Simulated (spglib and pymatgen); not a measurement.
Space group P4₂/mnm (No. 136); a = b = 8.113 Å, c = 7.541 Å, α = β = γ = 90.00°

| atom | site | symmetry | x | y | z |
|---|---|---|---|---|---|
| Er | 4d | -4.. | 0.0000 | 0.5000 | 0.2500 |
| Er | 4f | m.2m | 0.1515 | 0.1515 | 0.0000 |
| Er | 4g | m.2m | 0.2014 | 0.2014 | 0.5000 |
| Al | 8j | ..m | 0.3814 | 0.3814 | 0.1974 |

In the conventional cell, repeated periodically, the Er atom at (0.1515, 0.1515, 0.0000) of the first cell is removed; no atom relaxes.

Q: Give the symmetry of the changed crystal and its independent sites.

A: Orthorhombic, point group mm2 (order 4, from 16), Pearson symbol oS38. Geometry alone; nothing is said of energy. Sites in one of the equivalent settings:

Space group Amm2 (No. 38); a = 7.5409 Å, b = c = 11.4736 Å, α = β = γ = 90.00°

| atom | site | symmetry | x | y | z |
|---|---|---|---|---|---|
| Er | 8f | 1 | 0.2500 | 0.2500 | 0.2500 |
| Er | 2a | mm2 | 0.0000 | 0.0000 | 0.8485 |
| Er | 4e | m.. | 0.5000 | 0.1515 | 0.5000 |
| Er | 4d | m.. | 0.0000 | 0.2986 | 0.0000 |
| Er | 2b | mm2 | 0.5000 | 0.5000 | 0.7014 |
| Er | 2b | mm2 | 0.5000 | 0.5000 | 0.2986 |
| Al | 4c | .m. | 0.1974 | 0.0000 | 0.3814 |
| Al | 4c | .m. | 0.1974 | 0.0000 | 0.6186 |
| Al | 8f | 1 | 0.3026 | 0.1186 | 0.0000 |

The structure is the DFT-relaxed one (GGA, GGA+U or r2SCAN) of Materials Project entry mp-31181. (spglib and pymatgen; tolerance 0.01 Å.)
